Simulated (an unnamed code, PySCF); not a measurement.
Gas-phase reaction in SMILES: C[Si](Br)(Br)Br [tribromo(methyl)silane] → Br[Si](Br)Br + [CH3] (CH3) (the C-Si bond at the site shown breaks; other sites are not compared here)
Structures are relaxed separately at B3LYP-D3(BJ)/def2-TZVP in the unnamed code. Frequencies are from the unnamed code or PySCF.
Geometry of the first species:
```
Si
C 1 1.8507
H 2 1.0906 1 109.79
H 2 1.0906 3 109.15 1 -120.39
H 2 1.0906 3 109.15 4 -119.22
Br 1 2.2232 2 110.17 3 -60.00
Br 1 2.2232 2 110.17 3 60.00
Br 1 2.2232 2 110.17 3 180.00
```

Property: bond dissociation energy (enthalpy at 298 K, with B3LYP-D3(BJ) rigid-rotor harmonic-oscillator terms), in kcal/mol. Correlated levels leave the core frozen unless marked. Open shells are spin-unrestricted. Spin-orbit coupling is left out. Frozen are the shells of the preceding noble gas and the d and f shells that filled before the atom's block. No relativistic terms. Basis-set limits of correlation are two-point, X^-3; Hartree-Fock from the larger set.

| level | program | bond dissociation energy (kcal/mol) |
|---|---|---|
| BLYP-D4/def2-TZVPD | unnamed code + dftd4 | 81.2 |
| r2SCAN/def2-TZVPD | unnamed code | 82.1 |
| r2SCAN-D4/def2-TZVPD | unnamed code + dftd4 | 82.7 |
| PBE0-D3(BJ)/def2-TZVPD | unnamed code + dftd3 | 87.2 |
| r2SCANh/def2-TZVPD | unnamed code | 82.3 |
| HSE06/def2-TZVPD | unnamed code | ___ |
| wB97M-V/def2-TZVPD | unnamed code | ___ |
| B2GP-PLYP/def2-TZVPD | unnamed code | 87.2 |
| SCS-MP2/STO-3G | unnamed code | 98.1 |
| SCS-MP2/def2-SVP | unnamed code | 88.1 |
| SCS-MP2/def2-TZVPP | unnamed code | 91.9 |
| CCSD(T)/CBS(def2-TZVPPD,def2-QZVPPD) | unnamed code | ___ |

Task: Complete the blanks.

Result: 
- HSE06/def2-TZVPD, bond dissociation energy (kcal/mol): 85.1
- wB97M-V/def2-TZVPD, bond dissociation energy (kcal/mol): 92.1
- CCSD(T)/CBS(def2-TZVPPD,def2-QZVPPD), bond dissociation energy (kcal/mol): 91.4
